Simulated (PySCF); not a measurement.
Gas-phase reaction: 4 CHF2 + 2 C2H5 + H2 = 4 CH3CHF2

Method: PySCF energies (xtb for GFN2) plus ideal-gas RRHO corrections (1 bar). † marks an energy on the PBE0/def2-TZVP geometry and frequencies; other levels use their own. MP2 and CCSD(T) freeze the core. 6-31G* has spherical d functions here. Open shells (unrestricted): CHF2 (multiplicity 2), C2H5 (multiplicity 2); the rest are closed-shell singlets. GFN2 has no spin-polarisation term. B3LYP is the form with VWN-RPA correlation. CHF2: computed as isolated molecules; such fragments, hydroxides, amides, oligomers or adducts are transient or little studied in the gas. MP2 isn't extrapolated to the basis-set limit. CCSD(T) isn't extrapolated to the basis-set limit.

```tsv
level	ΔH°(298 K), kJ
B3LYP/6-31G*	(withheld)
CCSD(T)/def2-TZVPP†	(withheld)
GFN2-xTB	(withheld)
M06-2X/def2-TZVP†	-1268
MP2/def2-SVP†	-1290
MP2/def2-TZVPP†	-1308
PBE/def2-SVP	-1234
PBE0/def2-QZVP†	(withheld)
ωB97M-V/def2-TZVP†	-1285
```

Task: Some entries are withheld; supply them.

Result: 
- B3LYP/6-31G*, ΔH°(298 K), kJ: -1221
- CCSD(T)/def2-TZVPP†, ΔH°(298 K), kJ: -1264
- GFN2-xTB, ΔH°(298 K), kJ: -1537
- PBE0/def2-QZVP†, ΔH°(298 K), kJ: -1212
